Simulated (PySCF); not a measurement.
Nb(S)(Cl)2(Me) (CH₃Cl₂NbS), SMILES [CH3][Nb]([Cl])(=[S])[Cl], multiplicity 1. Geometry: PBE-D3(BJ)/def2-SVP. The spin state was assumed, not searched. The structure was generated by enumeration; whether it is a known compound was not checked. The def2 effective core potentials stand for the cores of Nb; spin–orbit coupling is left out.

Problem. Give the equilibrium geometry at PBE-D3(BJ)/def2-SVP (PySCF confirms it by a frequency run) as bond lengths and angles, and its point group. (The exact figures need the calculation; the answer reports its results.)

Solution. point group Cs.
Atoms: Nb1 S2 Cl3 Cl4 C5 H6 H7 H8. Bonds (Å): Nb1–S2 2.148, Nb1–Cl3 2.295, Nb1–Cl4 2.295, Nb1–C5 2.124, C5–H6 1.111, C5–H7 1.113, C5–H8 1.111. Bond angles (°): S2–Nb1–Cl3 110.4, S2–Nb1–Cl4 110.4, S2–Nb1–C5 102.9, Cl3–Nb1–Cl4 117.1, Cl3–Nb1–C5 107.5, Cl4–Nb1–C5 107.5, Nb1–C5–H6 110.6, Nb1–C5–H7 108.0, Nb1–C5–H8 110.6, H6–C5–H7 109.7, H6–C5–H8 108.3, H7–C5–H8 109.7.
Charge 0, spin multiplicity 1.
